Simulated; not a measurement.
## Ta2NCl2 MXene monolayer in a perpendicular field

Wanted: the out-of-plane response of the Ta2NCl2 MXene monolayer. A positive field points along +c.

Main program and level: unnamed code; plane-wave DFT, PBE-D3(BJ), built-in PAW (set soft_1); PAW set soft_1.

Report form: the programs' logs are mostly left out.

## (1) Starting point

The cell holds 5 atoms: 2 Cl, 2 Ta and 1 N. Its edges and angles: a = 3.155 Å, b = 3.155 Å, c = 43.159 Å, α = 90.0°, β = 90.0°, γ = 120.0°. Vacuum lies along c.

## (2) Relaxing the slab

The starting cell is a guess, so the in-plane lattice and the atoms are relaxed first, with the slab cut off from its images along the normal.

input.yaml

```yaml
crystal:
  lattice:
    - [3.15458, 0.0, 0.0]
    - [-1.57729, 2.7319464183, 0.0]
    - [0.0, 0.0, 43.158950228]
  atoms:
    - { symbol: Cl, position: [0.3333333333, 0.6666666667, 0.4298065616] }
    - { symbol: Ta, position: [0.6666666667, 0.3333333333, 0.4711597892], spin: 1.0 }
    - { symbol: "N", position: [0.0, 0.0, 0.5] }
    - { symbol: Ta, position: [0.3333333333, 0.6666666667, 0.5288402108], spin: 1.0 }
    - { symbol: Cl, position: [0.6666666667, 0.3333333333, 0.5701934384] }
  periodic: [true, true, false]
magnetization:
  spin_polarized: true
kpoints:
  mp_grid: { grid: [12, 12, 1] }
hamiltonian:
  xc: pbe
  dispersion: d3bj
  pseudopotentials: { kind: paw, paw: { folder: soft_1 } }
scf:
  occupations: { method: fermi_dirac, width: 0.05 }
  convergence: { dr2_threshold: 1.0e-09 }
relax:
  f_tol: 0.004
  max_steps: 90
  cell: {}
output:
  write_potential: true
  write_density: true
  volumetric_format: npy
```

Run with:

```
$ dft run input.yaml --threads 2 --pin off --max-ram 3072MiB --backend cpu --events-out ev --progress --plain --runs-dir out
```

Wall time 76 s (2 threads of Arm Neoverse V2, shared host); peak memory 0.8 GiB; 2.5 min of CPU time.

Relaxation path:

```tsv
step	energy less that of the first step (eV)	largest force component (eV/Å)	volume (Å³)
1	0.0000	0.3974	371.95
2	-0.0963	0.7270	353.44
3	-0.1210	0.5074	342.30
4	-0.1385	0.0762	346.40
5	-0.1388	0.0023	346.70
6*	-0.1368	0.0024	346.70
```

Relaxation steps marked * repeat the geometry before them on a plane-wave basis chosen anew for their cell, so energy and pressure can jump there.

The run keeps the 12 symmetry operations that it works with, so distortions that break them were not tested.

```tsv
cell as run	before	after	change
a (Å)	3.155	3.046	-3.5 %
b (Å)	3.155	3.046	-3.5 %
```

The atoms that moved most (Å, along periodic axes as changes of fractional coordinates times the final cell, across vacuum about the mean position):

```tsv
atom	dx	dy	dz	length
Cl1	0.000	0.000	-0.173	0.173
Cl5	0.000	0.000	0.173	0.173
Ta2	0.000	0.000	-0.110	0.110
Ta4	0.000	0.000	0.110	0.110
```

The relaxed structure:

```cif
data_structure
_symmetry_space_group_name_H-M 'P 1'
_symmetry_Int_Tables_number 1
_cell_length_a 3.0456
_cell_length_b 3.0456
_cell_length_c 43.1590
_cell_angle_alpha 90.000
_cell_angle_beta 90.000
_cell_angle_gamma 120.000
_cell_volume 346.70
loop_
_atom_site_label
_atom_site_type_symbol
_atom_site_fract_x
_atom_site_fract_y
_atom_site_fract_z
_atom_site_occupancy
Cl1 Cl 0.33333 0.66667 0.42581 1
Ta2 Ta 0.66667 0.33333 0.46860 1
N3 N 0.00000 0.00000 0.50000 1
Ta4 Ta 0.33333 0.66667 0.53140 1
Cl5 Cl 0.66667 0.33333 0.57419 1
```

Numbers from this step:

- energy at zero smearing: -22414.8634 eV

The lattice constant a goes from 3.155 to 3.046 Å.

## (3) Single point, field 0

A sawtooth potential applies the field, turning back in the middle of the vacuum. With the dipole correction the typed value is the field outside the slab. The induced dipole is small, so the SCF threshold is tight.

The cell differs from the one that the last finished run ended in (c 43.159 → 24.404 Å).

input.yaml

```yaml
crystal:
  lattice:
    - [3.0456262624, 0.0, 0.0]
    - [-1.5228131312, 2.6375897137, 0.0]
    - [0.0, 0.0, 24.4039628325]
  atoms:
    - { symbol: Cl, position: [0.3333333333, 0.6666666667, 0.368792563] }
    - { symbol: Ta, position: [0.6666666667, 0.3333333333, 0.4444712999] }
    - { symbol: "N", position: [0.0, 0.0, 0.5] }
    - { symbol: Ta, position: [0.3333333333, 0.6666666667, 0.5555287001] }
    - { symbol: Cl, position: [0.6666666667, 0.3333333333, 0.631207437] }
kpoints:
  mp_grid: { grid: [18, 18, 1] }
  band_path:
    path: [[0, 0, 0], [0.5, 0, 0], [0.33333333, 0.33333333, 0], [0, 0, 0]]
    npoints: 16
hamiltonian:
  xc: pbe
  dispersion: d3bj
  pseudopotentials: { kind: paw, paw: { folder: soft_1 } }
scf:
  occupations: { method: fermi_dirac, width: 0.02585 }
  convergence: { dr2_threshold: 1.0e-10 }
efield:
  axis: 3
  dipole_correction: true
  ramp_position: 0.97
  ramp_width: 0.06
  amplitude: 0
output:
  dos: { projected: true, e_range: [-6, 5] }
  write_potential: true
  write_density: true
  volumetric_format: npy
  elf: true
```

Run time: 18 s. Hardware: 2 threads; peak memory 0.53 GiB; 35 s of CPU time.

This step gave:

```
energy at zero smearing   : -22414.8745 eV
work function, upper face : 3.645 eV
dipole along the normal   : 2.85e-6 e·Å
```

Running mean over a fixed 2.6 Å (it still follows the layers) of the planar mean; the ramp of the sawtooth is left out. The electron's electrostatic potential energy less the Fermi level by z:

z (Å), electron's electrostatic potential energy less the Fermi level (eV) and a bar from the least value:
```
      3.0        3.6 ##############################
      3.5        3.6 ##############################
      4.0        3.6 ##############################
      4.5        3.6 ##############################
      5.0        3.6 ##############################
      5.5        3.6 ##############################
      6.0        3.6 ##############################
      6.5        3.5 ##############################
      7.0        3.0 #############################
      7.5        1.1 #########################
      8.0       -1.6 ####################
      8.5       -3.7 ################
      9.0       -5.9 ############
      9.5       -9.4 ######
     10.0      -11.9 #
     10.5      -12.0 #
     11.0      -12.1 #
     11.5      -12.5 
     12.0      -12.1 #
     12.5      -12.1 #
     13.0      -12.5 
     13.5      -12.0 #
     14.0      -12.0 #
     14.5      -11.6 ##
     15.0       -8.7 #######
     15.5       -5.4 #############
     16.0       -3.4 #################
     16.5       -1.1 #####################
     17.0        1.6 ##########################
     17.5        3.2 #############################
     18.0        3.6 ##############################
     18.5        3.6 ##############################
     19.0        3.6 ##############################
     19.5        3.6 ##############################
     20.0        3.6 ##############################
     20.5        3.6 ##############################
     21.0        3.6 ##############################
```

The density of states has structure finer than the step of the table below, so its rows give means over 0.2 eV, whole bins alone (the curve runs from -6 to 0.97 eV). Peaks (eV: height): -5.78: 9.65, -2.50: 2.11, -1.20: 2.67, -0.84: 2.84, -0.24: 3.55, 0.18: 4.34, 0.42: 5.00.

Density of states against energy, zero at the Fermi level; means over each step:

```tsv
energy (eV)	density of states (states/eV a cell)
-5.8	7.34
-5.6	6.57
-5.4	2.21
-5.2	1.97
-5.0	2.22
-4.8	2.49
-4.6	2.18
-4.4	2.22
-4.2	1.91
-4.0	1.77
-3.8	1.15
-3.6	1.04
-3.4	1.01
-3.2	0.740
-3.0	0.764
-2.8	1.11
-2.6	1.56
-2.4	1.25
-2.2	0.990
-2.0	0.408
-1.8	0.647
-1.6	1.14
-1.4	1.18
-1.2	1.50
-1.0	2.15
-0.8	2.38
-0.6	1.54
-0.4	2.71
-0.2	2.44
0.0	1.21
0.2	2.76
0.4	3.63
0.6	2.71
0.8	1.95
```

Projected DOS per atom over height of the atomic layer and energy from the Fermi level. Layers: Cl Ta N Ta Cl from below.

Ten even steps from '0' (0.04 states/eV) to '9' (2.35 states/eV), each cell a mean:
```
03030
05050
04040
02020
03030
03130
03030
01010
01010
00000
01010
02020
01010
00000
00000
20002
30003
30003
30003
30003
42624
73937
```
Columns: height of the atomic layer (Å) from 9 to 15.4 (not evenly spaced); rows upwards: energy from the Fermi level (eV) from -5.96 to 0.97.

The electronic bands at the labelled points (eV, zero at the Fermi level):

```tsv
point	band 19	band 20	band 21	band 22	band 23	band 24	band 25	band 26
Γ	-3.26	-3.26	-2.89	-0.71	-0.71	-0.09	0.83	0.83
halfway	-4.37	-4.04	-3.03	-1.04	-0.23	0.39	0.86	1.60
M	-4.84	-4.29	-4.17	-1.17	1.86	2.31	2.44	3.16
halfway	-5.93	-5.74	-2.67	-0.54	0.98	1.53	2.24	2.63
K	-6.23	-6.23	-0.77	0.02	0.02	0.17	2.13	2.13
halfway	-4.93	-4.85	-2.11	-1.65	-0.48	0.43	1.88	2.08
Γ	-3.26	-3.26	-2.89	-0.71	-0.71	-0.09	0.83	0.83
```

Electrostatic potential energy in the ca plane at fractional y = 0.333, with atoms of Ta and Cl within 0.2 Å of it. With pseudopotentials it is smooth inside the atoms' cores, unlike the true potential.

Values in eV, 5 rows by 16 columns, each cell a mean:
```
  7   7   7   7   7   7   6   2 -20 -27   0  -1  -2 -24  -4   7
  7   7   7   7   7   7   6   2 -30 -37  -2   3  -4 -39 -14   7
  7   7   7   7   7   7   6   2 -21 -27   0  -1  -2 -25  -4   7
  7   7   7   7   7   7   3  -3  -2  -3   0 -11  -6   2   5   7
  7   7   7   7   7   7   3  -2  -1  -2   0 -11  -6   3   6   7
```
Columns run along c (16.0 Å, from fractional 0.08 to 0.73 of the cell; values clipped at the 3rd and 97th percentile), rows up along a (3.0 Å). Atoms in or near the plane, at fractional coordinates: Ta at (0.44, 0.67), Cl at (0.63, 0.67).

ELF in the ca plane at fractional y = 0.333, with atoms of Ta and Cl within 0.2 Å of it. It is the smooth field of the valence electrons, not physical close to the nuclei.

Ten even steps from '0' (0.00) to '9' (0.88), each cell a mean:
```
00000000000013455215763232222248999863100000
00000000000000011158677211243368779985100000
00000000000000001167148311354478438985200000
00000000000000122148776212243369879985100000
00000000000023565314652243222238999862000000
00000000000147888622222564234213554310000000
00000000000258998732334675235311110000000000
00000000000146888622222564233214665420000000
```
Columns run along c (16.0 Å, from fractional 0.14 to 0.80 of the cell), rows up along a (3.0 Å). Atoms in or near the plane, at fractional coordinates: Ta at (0.44, 0.67), Cl at (0.63, 0.67).

Valence density in the ca plane at fractional y = 0.333, with atoms of Ta and Cl within 0.2 Å of it. It is the smooth field of the valence electrons, not physical close to the nuclei.

Values in e/Å³, 5 rows by 16 columns, each cell a mean:
```
0.0 0.0 0.0 0.0 0.0 0.0 0.1 0.3 1.4 2.1 0.3 0.3 0.4 1.3 0.5 0.0
0.0 0.0 0.0 0.0 0.0 0.0 0.0 0.2 2.7 3.5 0.3 0.2 0.6 1.3 0.9 0.0
0.0 0.0 0.0 0.0 0.0 0.0 0.1 0.3 1.5 2.1 0.3 0.3 0.4 1.3 0.5 0.0
0.0 0.0 0.0 0.0 0.0 0.0 0.2 0.6 0.3 0.4 0.5 0.7 0.4 0.3 0.1 0.0
0.0 0.0 0.0 0.0 0.0 0.0 0.2 0.6 0.3 0.4 0.5 0.7 0.4 0.3 0.1 0.0
```
Columns run along c (16.0 Å, from fractional 0.08 to 0.73 of the cell), rows up along a (3.0 Å). Atoms in or near the plane, at fractional coordinates: Ta at (0.44, 0.67), Cl at (0.63, 0.67).

The work function of the upper face is 3.65 eV.

## (4) Single point, field 0.1 V/Å

Edit input.yaml of step 3 so:

```diff
@@ -26,7 +26,6 @@
   dipole_correction: true
-  ramp_position: 0.97
-  ramp_width: 0.06
-  amplitude: 0
+  ramp_position: 0.9475
+  ramp_width: 0.1049
+  amplitude: 0.1
 output:
-  dos: { projected: true, e_range: [-6, 5] }
   write_potential: true
@@ -34,2 +33 @@
   volumetric_format: npy
-  elf: true
```

Wall time 17 s (2 threads); peak memory 0.51 GiB; 34 s of CPU time.

The dipole is 0.0365 e·Å.

## (5) Single point, field -0.1 V/Å

Edit input.yaml of step 4 so:

```diff
@@ -28,3 +28,3 @@
   ramp_width: 0.1049
-  amplitude: 0.1
+  amplitude: -0.1
 output:
```

The job ended after 17 s (2 threads; peak memory 0.51 GiB).

The dipole is -0.0365 e·Å.

## (6) Response, atoms held

This step: plane-wave DFT, PBE-D3(BJ), built-in PAW (set soft_1); response to a field along the normal, atoms held; PAW set soft_1.

The dipoles give the slope, and the difference of two potentials shows where the field is screened.

This step gave:

```
equivalent conductor thickness p/(ε₀AE) : 8.213 Å
distance between the outer atoms        : 6.404 Å
```

Dipole of the cell against applied field:

```tsv
applied field (V/Å)	dipole of the cell (e·Å)
-0.1000	-0.0365
0.0000	2.9e-6
0.1000	0.0365
```

Local field over the applied field, running mean. From the potentials at -0.1 and 0.1 V/Å; running mean over 2.5 Å. The local field over applied field by z:

```tsv
z (Å)	local field over applied field
5	0.996
6	0.973
7	0.834
8	0.503
9	0.197
10	0.0664
11	0.0351
12	-0.0137
13	0.0137
14	0.0506
15	0.125
16	0.361
17	0.714
18	0.941
19	0.992
20	0.999
```

Electrons, planar mean, per unit field. Induced electron density against z:

```tsv
z (Å)	induced electron density (e/Å³ per V/Å)
5	1.6e-5
6	1.3e-4
7	8.7e-4
8	0.00370
9	9.4e-4
10	-7.8e-4
11	6.4e-4
12	1.8e-4
13	1.9e-4
14	-0.00104
15	1.2e-4
16	-0.00306
17	-0.00179
18	-2.8e-4
19	-3.8e-5
20	-4.8e-6
```

By hand: between -0.1 and 0.1 V/Å the dipole changes by 0.07292 e·Å, a slope of 0.3646 e·Å²/V. A perfect conductor of thickness t has p = ε₀AEt, so t = 180.95 × 0.3646 / 8.033 = 8.21 Å (e/ε₀ = 180.95 V·Å, A in Å²).

The induced dipole is that of a conductor 8.21 Å thick.

## (7) What came out

| Quantity | Value |
| --- | --- |
| gap without field | none |
| work function, upper face | 3.65 eV |
| equivalent conductor thickness, atoms held | 8.21 Å |

**Reading.** The induced dipole equals that of a perfect conductor 8.21 Å thick, while the outer atoms lie 6.40 Å apart. There is no gap over 0.03 eV, with or without the field. The first relaxation ran with spin and lost its moment, and the later runs have none; other magnetic states were not tried. Spin-orbit coupling is left out, which matters for the bands of elements this heavy. The MXene's terminations sit over the metal atoms of its far layer; the site over carbon or nitrogen, which some compounds prefer, was not run.

[Logs are printed without paths, hosts, clocks, repeated set-up lines and the standing remarks that a program may print on its own settings, such as how far it seeks lower states.]

[Hosts, paths, dates, database ids (printed as entryN), source tags and the programs' standing remarks are cut or masked in the printed files.]

[Maps of the electrostatic potential energy from the program leave out the sawtooth potential of an applied field or a dipole correction, so their vacuum need not be flat; planar profiles and work functions include it.]

[The density of states shown here was stored with 400 of the rows of the run's finer table, so its peaks can read low, often by over a quarter, or be missed, and its means over a window can be off by a tenth or more.]
